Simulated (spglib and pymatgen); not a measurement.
Film: LuCd3, Cmcm (No. 63), a = 7.1495 Å, b = 10.5157 Å, c = 4.7743 Å, α = β = γ = 90.00°.

Substrate: CaF2, Fm-3m (No. 225), a = b = c = 5.5160 Å, α = β = γ = 90.00°; face (001).

**Question.** Find a small coincidence cell for low-index faces of LuCd3 on CaF2 (001), and its misfit.

**Answer.** Several could match; the one computed here: lattice matching after Zur and McGill, cells up to 250 Å², about 3 % in length and 1 % in angle, strain as put on the film; geometry alone, chemistry at the interface ignored.

| film face | film meshes | substrate meshes | area (Å²) | side 1 (Å) | side 2 (Å) | angle (°) | strain 1 (%) | strain 2 (%) |
|---|---|---|---|---|---|---|---|---|
| (100) | none | – | – | – | – | – | – | – |
| (010) | 6 | 13 | 197.8 | 14.06 | 14.06 | 90.0 | -1.6 | -1.8 |
| (001) | 5 | 12 | 182.6 | 11.70 | 16.08 | 76.0 | -2.0 | -0.6 |
| (110) | 7 | 14 | 213.0 | 7.80 | 27.58 | 81.9 | -1.9 | +2.2 |

CaF2: The structure is the DFT-relaxed one (GGA, GGA+U or r2SCAN) of Materials Project entry mp-2741.

Structure: Materials Project mp-11306, relaxed with DFT. Analysis: spglib and pymatgen, 0.01 Å.
